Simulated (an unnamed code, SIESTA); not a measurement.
## ScAu2 (P1, 3 atoms in the cell) computed with different codes at matched settings

Relaxation of cell and atoms.

```
CELL_PARAMETERS angstrom
     -1.77209     1.77209     4.38851
      1.77209    -1.77209     4.38851
      1.77209     1.77209    -4.38851
ATOMIC_POSITIONS crystal
  Sc 0.00283 0.00434 0.00551
  Au 0.65758 0.66121 0.99910
  Au 0.33959 0.33445 0.99540
```

Shared settings, as the unnamed code writes them: kpoints.mp_grid.grid = 6 6 7; scf.occupations.method = fermi_dirac; scf.occupations.width = 0.1 eV. Potentials and cutoffs stand in the table.

```csv
code,model,final volume (Å³/atom),cutoff
SIESTA,"LDA PW92, numerical atomic orbitals DZP, PseudoDojo LDA standard norm-conserving potentials (rewritten from UPF to PSML)",16.92,grid 400 Ry
unnamed code,"LDA (PW92), PAW files made with PBE",17.33,default
```

On the unnamed code's run: spin-orbit coupling is off.

The spread over the programs that give each value: final volume within 0.41 Å³/atom.

SIESTA uses small atom-centred bases, whose incompleteness enters pressures, forces and empty levels differently from a plane-wave cutoff. The programs treat the finite-basis stress differently while the cell relaxes: the unnamed code adds an estimate of it.

The starting cell comes from a database of computed structures (which also holds hypothetical and non-ambient phases and stackings), without a prior relaxation at this level. Its atoms were displaced at random from the sites of space group no. 139.

Keys are those of the unnamed code.
